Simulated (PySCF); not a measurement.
Mg(Et)(GeH3), SMILES [GeH3][Mg][CH2]C, singlet (PBE0/def2-SVP optimised geometry):

```
12

Mg    -1.631    -2.115    -1.946
C     -2.473    -3.225    -3.533
C     -3.988    -3.440    -3.500
H     -1.958    -4.204    -3.569
H     -2.188    -2.727    -4.480
H     -4.546    -2.489    -3.514
H     -4.314    -3.980    -2.594
H     -4.355    -4.029    -4.360
Ge    -0.579    -0.750     0.000
H      0.972    -0.750     0.000
H     -0.972     0.750     0.000
H     -0.972    -1.260     1.411
```

Computed with PySCF with PBE0/def2-TZVP.

### Question
What are the frontier orbital energies and the dipole moment?

### Answer
HOMO-2 -8.96 eV, HOMO-1 -7.59 eV, HOMO -6.27 eV, LUMO -0.80 eV, LUMO+1 -0.75 eV; dipole moment 1.38 D.

On the same geometry PySCF with PBE/def2-TZVP gives HOMO-2 -7.69 eV, HOMO-1 -6.49 eV, HOMO -5.22 eV, LUMO -1.47 eV, LUMO+1 -1.39 eV; dipole moment 1.42 D.

Meta-Löwdin charges at PBE0/def2-TZVP: Mg1 1.15, C2 -0.75, C3 -0.33, H4 0.09, H5 0.09, H6 0.10, H7 0.10, H8 0.10, Ge9 -0.43, H10 -0.04, H11 -0.04, H12 -0.04.
